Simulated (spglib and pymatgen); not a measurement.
Total pair distribution g(r) of the ideal crystal, all pairs weighted alike, broadened by a Gaussian of σ = 0.08 Å:

| r (Å) | g(r) |
|---|---|
| 2.1 | 0.00 |
| 2.2 | 0.01 |
| 2.3 | 0.19 |
| 2.4 | 1.19 |
| 2.5 | 2.45 |
| 2.6 | 2.37 |
| 2.7 | 1.27 |
| 2.8 | 1.13 |
| 2.9 | 3.46 |
| 3.0 | 4.85 |
| 3.1 | 2.75 |
| 3.2 | 0.68 |
| 3.3 | 0.13 |
| 3.4 | 0.02 |
| 3.5 | 0.00 |
| 3.6 | 0.00 |
| 3.7 | 0.00 |
| 3.8 | 0.00 |
| 3.9 | 0.03 |
| 4.0 | 0.06 |
| 4.1 | 0.05 |
| 4.2 | 0.29 |
| 4.3 | 1.35 |
| 4.4 | 2.23 |
| 4.5 | 1.71 |
| 4.6 | 1.69 |
| 4.7 | 2.11 |
| 4.8 | 1.24 |
| 4.9 | 0.58 |
| 5.0 | 1.51 |
| 5.1 | 2.20 |
| 5.2 | 1.08 |
| 5.3 | 0.35 |
| 5.4 | 0.26 |
| 5.5 | 0.29 |
| 5.6 | 1.04 |
| 5.7 | 1.70 |
| 5.8 | 1.50 |
| 5.9 | 1.59 |
| 6.0 | 1.02 |

Question: To which candidate does the pair distribution belong?
A. HfAlFe, Amm2 (No. 38), a = 8.3399 Å, b = 5.1051 Å, c = 8.7722 Å, α = β = γ = 90.00°
B. HfZrFe4, F-43m (No. 216), a = b = c = 7.0561 Å, α = β = γ = 90.00°
C. HfFeGe, P-62m (No. 189), a = b = 6.6715 Å, c = 3.6631 Å, α = β = 90.00°, γ = 120.00°
D. Hf6Al2Fe, P-62m (No. 189), a = b = 7.8285 Å, c = 3.2673 Å, α = β = 90.00°, γ = 120.00°

Answer: A, HfAlFe, Amm2 (No. 38), a = 8.3399 Å, b = 5.1051 Å, c = 8.7722 Å, α = β = γ = 90.00°

Other candidates: Hf6Al2Fe, DFT-relaxed, Materials Project mp-1224393; HfFeGe, DFT-relaxed, Materials Project mp-22191; HfZrFe4, DFT-relaxed, Materials Project mp-1224188.

Structure: Materials Project mp-1224642, relaxed with DFT. (spglib and pymatgen; tolerance 0.01 Å.)
